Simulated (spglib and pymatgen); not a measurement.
```
NaSi2Pd3
1.0
   -3.52702     4.88329     2.85434
    3.52702    -4.88329     2.85434
    3.52702     4.88329    -2.85434
Na Si Pd
2 4 6
Direct
  0.95485   0.95485   0.00000
  0.01844   0.51844   0.50000
  0.76301   0.07290   0.69011
  0.38279   0.07290   0.30989
  0.59514   0.43904   0.15610
  0.28294   0.43904   0.84390
  0.99658   0.54530   0.04984
  0.49546   0.94674   0.95016
  0.99658   0.94674   0.45128
  0.49546   0.54530   0.54872
  0.50187   0.78479   0.28292
  0.50187   0.21895   0.71708
```

Q: Give the reciprocal lattice vectors (with 2π) and the volume of the Brillouin zone.

A: rows in 1/Å:
```
0.0000  0.6433  1.1006
0.8907  0.0000  1.1006
0.8907  0.6433  0.0000
```

Zone volume 1.261 Å⁻³.

Q: How many irreducible k-points remain of a Γ-centred 6×6×6 mesh, with time reversal?

A: 46 of 216.

Q: Give a standard band path and its points in this reciprocal basis.

A: This is not unique; one that fits is the path of Hinuma et al. (seekpath, lattice type oI3): Γ–X, X–F_0, Σ_0–Γ, Γ–Λ_0, G_0–X, Γ–R, R–W, W–S, S–Γ, Γ–T, T–W.

```tsv
point	k1	k2	k3
Γ	0.0000	0.0000	0.0000
X	0.5000	-0.5000	0.5000
F_0	0.3804	-0.3804	0.6196
Σ_0	-0.3804	0.3804	0.3804
Λ_0	0.3354	0.3354	-0.3354
G_0	0.6646	-0.3354	0.3354
R	0.0000	0.5000	0.0000
W	0.2500	0.2500	0.2500
S	0.5000	0.0000	0.0000
T	0.0000	0.0000	0.5000
```

Structure: Materials Project mp-4276, relaxed with DFT. By spglib and pymatgen, symprec 0.01 Å.
